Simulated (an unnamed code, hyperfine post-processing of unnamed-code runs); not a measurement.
## Hyperfine shifts in Li2CoSnO4 from spin-polarised DFT

Wanted: contact shifts and dipolar anisotropies of 7Li, 119Sn and 17O in paramagnetic Li2CoSnO4 at 330 K.

Calculated with the unnamed code; DFT, PBEsol+U, plane-wave PAW, default files (PAW set soft_2), collinear spin, scalar-relativistic.

Report form: the programs' logs are mostly left out.

### Step 1. The structure

Symmetry: P2/m, No. 10, monoclinic system. Conventional cell: a = 5.268 Å, b = 3.095 Å, c = 5.366 Å, α = 90.00°, β = 109.81°, γ = 90.00°. Sn has 6 O at 2.05 to 2.12 Å nearest. Nearest to Co lie 6 O at 2.12 to 2.20 Å. Nearest to O lie 1 Sn at 2.05 Å and 2 Co at 2.12 Å and 3 Li at 2.24 to 2.30 Å. O has 2 Sn at 2.12 Å and 3 Li at 2.15 to 2.23 Å and 1 Co at 2.20 Å nearest. Li has 6 O at 2.23 to 2.30 Å nearest. Li has 6 O at 2.15 to 2.24 Å nearest. Farther neighbours and most contacts between anions are not listed.

As a file:

```cif
data_structure
_symmetry_space_group_name_H-M 'P 1'
_symmetry_Int_Tables_number 1
_cell_length_a 6.1898
_cell_length_b 5.2682
_cell_length_c 5.3661
_cell_angle_alpha 109.810
_cell_angle_beta 90.000
_cell_angle_gamma 90.000
_cell_volume 164.63
loop_
_atom_site_label
_atom_site_type_symbol
_atom_site_fract_x
_atom_site_fract_y
_atom_site_fract_z
_atom_site_occupancy
Sn1 Sn 0.25000 0.50000 0.50000 1
Sn2 Sn 0.75000 0.50000 0.50000 1
Co3 Co 0.00000 0.50000 0.00000 1
Co4 Co 0.50000 0.50000 0.00000 1
O5 O 0.25000 0.72075 0.24972 1
O6 O 0.75000 0.72075 0.24972 1
O7 O 0.25000 0.27925 0.75028 1
O8 O 0.75000 0.27925 0.75028 1
O9 O 0.00000 0.73912 0.73397 1
O10 O 0.50000 0.73912 0.73397 1
O11 O 0.00000 0.26088 0.26603 1
O12 O 0.50000 0.26088 0.26603 1
Li13 Li 0.25000 0.00000 0.00000 1
Li14 Li 0.75000 0.00000 0.00000 1
Li15 Li 0.00000 0.00000 0.50000 1
Li16 Li 0.50000 0.00000 0.50000 1
```

The cell is a computed entry of the Materials Project; it need not be the form that is stable at ambient conditions. The run's cell holds 16 atoms, a multiple of the primitive cell, so that one ion can be reversed against another. The atoms were relaxed beforehand at this level of theory at fixed cell, with all moments parallel.

### Step 2. The ferromagnetic state

The hyperfine field is read from the state with all Co moments parallel, which stands for the saturated paramagnet. A Hubbard U holds the open shell closer to the ion than the plain functional does, which changes how much spin reaches the ligands.

input.yaml reads:

```yaml
crystal:
  lattice:
    - [0.0, -6.18983728, 0.0]
    - [-5.26820443, 0.0, 0.0]
    - [1.81859311, 0.0, -5.04857937]
  atoms:
    - { symbol: Sn, position: [0.25, 0.5, 0.5] }
    - { symbol: Sn, position: [0.75, 0.5, 0.5] }
    - { symbol: Co, position: [0.0, 0.5, 0.0], spin: 3.0 }
    - { symbol: Co, position: [0.5, 0.5, 0.0], spin: 3.0 }
    - { symbol: O, position: [0.25, 0.7207517063, 0.2497171015] }
    - { symbol: O, position: [0.75, 0.7207517063, 0.2497171015] }
    - { symbol: O, position: [0.25, 0.2792482937, 0.7502828985] }
    - { symbol: O, position: [0.75, 0.2792482937, 0.7502828985] }
    - { symbol: O, position: [0.0, 0.7391208846, 0.7339743536] }
    - { symbol: O, position: [0.5, 0.7391208846, 0.7339743536] }
    - { symbol: O, position: [0.0, 0.2608791154, 0.2660256464] }
    - { symbol: O, position: [0.5, 0.2608791154, 0.2660256464] }
    - { symbol: Li, position: [0.25, 0.0, 0.0] }
    - { symbol: Li, position: [0.75, 0.0, 0.0] }
    - { symbol: Li, position: [0.0, 0.0, 0.5] }
    - { symbol: Li, position: [0.5, 0.0, 0.5] }
magnetization:
  spin_polarized: true
kpoints:
  mp_grid: { grid: [4, 4, 4] }
scf:
  lower_state_search: "off"
  occupations: { method: fermi_dirac, width: 0.02 }
hamiltonian:
  xc: pbesol
  hubbard: [{ species: Co, l: d, u_eff: 3.3 }]
output:
  efg:
    contact_densities: true
    quadrupole_moments_barn: { Co: 0.42, O: -0.02558, Li: -0.0401 }
  forces: false
  write_density: true
  write_potential: true
  elf: true
  volumetric_format: npy
```

On the command line:

```console
$ dft run input.yaml --threads 4 --pin off --max-ram 8192MiB --backend cpu --events-out ev --progress --plain --runs-dir out
```

Wall time 37 s (4 threads of Arm Neoverse V1, shared host); peak memory 1.2 GiB; 2.3 min of CPU time.

The cell holds 6.00 μB on 2 Co, so S = 1.50. The contact field is B = (2μ₀/3) μB ρ_s, 7.769 T for 1 e/Å³, and A_iso = γB/(2πS) sums over all ions. The valence part leaves out the polarisation of the shells that the files keep in the core (H has none; for Li and Na most or all inner electrons count as valence):

| site | atom | atoms in cell | links to Co | field (T) | valence part (T) | A_iso (MHz) |
| --- | --- | --- | --- | --- | --- | --- |
| Li(1) | 13 | 2 | 4 Co through links of 87° (8) | -0.0333 | -0.0327 | -0.368 |
| Li(2) | 15 | 2 | 8 Co through links of 89° (4) and 173 to 176° (6) | 0.290 | 0.288 | 3.20 |
| Sn | 1 | 2 | 4 Co through links of 92 to 96° (8) | -9.00 | -8.86 | 95.8 |
| O(1) | 5 | 4 | bonded to 2 Co at 2.12 Å | 5.54 | 6.77 | -21.3 |
| O(2) | 9 | 4 | bonded to 1 Co at 2.20 Å | 2.61 | 3.06 | -10.0 |

Spin density in the bc plane at fractional x = 0.000, with atoms of Co and O and Li within 0.2 Å of it.

Ten even steps from '0' (0.00 × 1e0 e/Å³) to '9' (7.21 × 1e0 e/Å³), each cell a mean:
```
000000363000000
000000000000000
000000000000000
000000000000000
000000000000000
000000000000000
000000000000000
000000000000000
000000000000000
000000000000000
000000000000000
000000000000000
000000000000000
000000022100000
000000298100000
```
Columns run along b (5.3 Å), rows up along c (5.4 Å). Atoms in or near the plane, at fractional coordinates: Co at (0.50, 0.00), O at (0.74, 0.73), O at (0.26, 0.27), Li at (0.00, 0.50).

### Step 3. Spin flips

Above the ordering point the moments are not free: their couplings set the Weiss constant, which scales every shift. Reversing one ion measures these couplings, and shows at once how much of each shift that ion sends.

input.yaml, as its differences from that of step 2:

```diff
@@ -8,4 +8,4 @@
     - { symbol: Sn, position: [0.75, 0.5, 0.5] }
-    - { symbol: Co, position: [0.0, 0.5, 0.0], spin: 3.0 }
-    - { symbol: Co, position: [0.5, 0.5, 0.0], spin: 3.0 }
+    - { symbol: Co, position: [0.0, 0.5, 0.0], spin: -2.6 }
+    - { symbol: Co, position: [0.5, 0.5, 0.0], spin: 2.6 }
     - { symbol: O, position: [0.25, 0.7207517063, 0.2497171015] }
@@ -37,5 +37 @@
   forces: false
-  write_density: true
-  write_potential: true
-  elf: true
-  volumetric_format: npy
```

The job ended after 37 s (4 threads; peak memory 1.2 GiB; 2.4 min of CPU time).

The parallel state has -27387.3502 eV at zero smearing. Each flip reverses one ion with all its periodic images. It gives an energy and, by half the change of the contact field, the share of that set of ions in each shift at 330 K (ppm; atoms of one site can get unlike shares):

| atom reversed | energy (eV) | change (meV) | Li(1) | Li(2) | Sn | O(1) | O(2) |
| --- | --- | --- | --- | --- | --- | --- | --- |
| Co3 | -27387.3409 | 9.3 | -57 | 345 / 638 | -15300 | 9400 | 537 / 8320 |

In mean-field theory Θ = ΔE (S + 1) / (6 S k_B): Θ = 30 K. Couplings between an ion and its own images are missing, but in this cell they lie beyond the nearest magnetic neighbours. Θ = 0 is used for the shifts.

### Step 4. The ladder of functionals

Spin transfer to the ligands hangs on how far the functional delocalises the open shell, so other levels show how much the fields depend on it.

Contact fields (T) with all moments parallel; times on 4 threads of Arm Neoverse V1, shared host. Each level takes the cutoff that its files ask for.

| level | moment (μB) | time | Li(1) | Li(2) | Sn | O(1) | O(2) |
| --- | --- | --- | --- | --- | --- | --- | --- |
| PBEsol +U Co 3.3 eV | 6.00 | 37 s | -0.0333 | 0.290 | -9.00 | 5.54 | 2.61 |
| r2SCAN +U Co 2.5 eV | 6.00 | 79 s | -0.0349 | 0.250 | -7.49 | 5.99 | 2.65 |
| r2SCAN | 6.00 | 60 s | -0.0459 | 0.292 | -12.6 | 6.69 | 2.86 |

### Step 5. Scaling to the paramagnet

The shift is δ = B · g μB (S + 1) / (3 k_B (T − Θ)) with g = 2; at 330 K and Θ = 0 K one tesla gives 3392 ppm. The anisotropy is a sum over point dipoles on the Co ions, scaled alike; on atoms bound to Co, spin in their own p shell adds an anisotropy that this leaves out.

| site | nucleus | δ_iso (ppm) | with the calculated Θ | reduced anisotropy (ppm) | asymmetry |
| --- | --- | --- | --- | --- | --- |
| Li(1) | 7Li | -113 | -124 | 1360 | 0.66 |
| Li(2) | 7Li | 983 | 1080 | 1100 | 0.07 |
| Sn | 119Sn | -30500 | -33600 | 1320 | 0.61 |
| O(1) | 17O | 18800 | 20700 | -1890 | 0.21 |
| O(2) | 17O | 8850 | 9740 | 1660 | 0.02 |

The reduced anisotropy is δ_zz − δ_iso, with zz the principal value farthest from δ_iso. The Weiss constant adds its own doubt: exchange couplings from semilocal functionals with a U can miss even their sign, and a Θ lower by 100 K would lower every shift by 23 %.

7Li MAS at 7.05 T (116.7 MHz), 40 kHz, 330 K; contact and dipolar shift alone, no orbital or quadrupolar part; lines under 1.5 % of the strongest are left out. Lines of the NMR spectrum (strongest = 100):

| position (ppm) | label | intensity |
| --- | --- | --- |
| -1484.5 | Li(1) -4 | 4.0 |
| -1141.7 | Li(1) -3 | 15 |
| -798.8 | Li(1) -2 | 39 |
| -456.0 | Li(1) -1 | 71 |
| -113.1 | Li(1) centre | 44 |
| -45.6 | Li(2) -3 | 2.9 |
| 229.8 | Li(1) +1 | 37 |
| 297.3 | Li(2) -2 | 23 |
| 572.6 | Li(1) +2 | 36 |
| 640.1 | Li(2) -1 | 100 |
| 915.5 | Li(1) +3 | 21 |
| 983.0 | Li(2) centre | 69 |
| 1258.3 | Li(1) +4 | 7.3 |
| 1325.8 | Li(2) +1 | 31 |
| 1601.2 | Li(1) +5 | 2.0 |
| 1668.7 | Li(2) +2 | 38 |
| 2011.6 | Li(2) +3 | 10 |
| 2354.4 | Li(2) +4 | 3.2 |

119Sn MAS at 7.05 T (112.6 MHz), 40 kHz, 330 K; contact and dipolar shift alone, no orbital or quadrupolar part; lines under 1.5 % of the strongest are left out. NMR lines, with heights relative to the strongest:

| position (ppm) | label | intensity |
| --- | --- | --- |
| -31945.6 | Sn -4 | 3.2 |
| -31590.2 | Sn -3 | 14 |
| -31234.9 | Sn -2 | 45 |
| -30879.5 | Sn -1 | 100 |
| -30524.1 | Sn centre | 60 |
| -30168.8 | Sn +1 | 50 |
| -29813.4 | Sn +2 | 46 |
| -29458.0 | Sn +3 | 23 |
| -29102.7 | Sn +4 | 7.0 |
| -28747.3 | Sn +5 | 1.7 |

### Step 6. A run that failed

One trial run was spoilt on purpose (a keyword that the input doesn't take in that place).

input.yaml, as its differences from that of step 3:

```diff
@@ -8,4 +8,4 @@
     - { symbol: Sn, position: [0.75, 0.5, 0.5] }
-    - { symbol: Co, position: [0.0, 0.5, 0.0], spin: -2.6 }
-    - { symbol: Co, position: [0.5, 0.5, 0.0], spin: 2.6 }
+    - { symbol: Co, position: [0.0, 0.5, 0.0], spin: 3.0 }
+    - { symbol: Co, position: [0.5, 0.5, 0.0], spin: 3.0 }
     - { symbol: O, position: [0.25, 0.7207517063, 0.2497171015] }
@@ -29,2 +29,3 @@
   occupations: { method: fermi_dirac, width: 0.02 }
+  max_iter: 80
 hamiltonian:
@@ -36,2 +37,3 @@
     quadrupole_moments_barn: { Co: 0.42, O: -0.02558, Li: -0.0401 }
-  forces: false
+  forces: true
+ecutwfc: 400
```

Wall time 0.02 s (4 threads); peak memory 0.023 GiB.

The program refused it. It gives no fields.

### Step 7. What came out

- spin of Co: 1.50
- Weiss constant, mean field (rough, not used): 30 K
- 7Li contact shift at 330 K, Θ = 0 K: -113, 983 ppm
- 119Sn contact shift at 330 K, Θ = 0 K: -30500 ppm
- 17O contact shift at 330 K, Θ = 0 K: 18800, 8850 ppm

What this shows: At 330 K the Co moments shift 7Li on Li(1) by -113 ppm, 7Li on Li(2) by 983 ppm, 119Sn on Sn by -30500 ppm, 17O on O(1) by 18800 ppm and 17O on O(2) by 8850 ppm, scaled with a pure Curie law. No measured Weiss constant is at hand, and the one from single flips is too rough to scale with, so the shifts are given for a pure Curie law; each 30 K of Θ would move them by about 9 %. The calculated Θ of 30 K would multiply them by 1.10. Over the levels shown that keep the moment, the field at Li(1) runs from -0.0459 T (r2SCAN) to -0.0333 T (PBEsol +U Co 3.3 eV). 1 further run of this session (trial settings, or flips that did not finish) is not shown. The shift of Li(1) is negative: the spin density at the nucleus is opposite to the Co moments, the mark of spin polarisation outweighing delocalisation. All this holds only well above the ordering temperature and the strongest exchange, neither of which is computed. The orbital (chemical) shift and the pseudocontact shift from g anisotropy are not included. The moment is taken as spin only; Co in this state can carry an orbital part, which raises the real effective moment. For anions bound to the magnetic ion the point-dipole anisotropy lacks the spin in their own p orbitals, and their lines are broad and relax fast. The dipole sum is for a spherical crystallite; bulk susceptibility, which broadens real lines, and quadrupolar couplings are left out.

[Logs are printed without paths, hosts, clocks, repeated set-up lines and the standing remarks that a program may print on its own settings, such as how far it seeks lower states.]

[Hosts, paths, dates, database ids (printed as entryN), source tags and the programs' standing remarks are cut or masked in the printed files.]
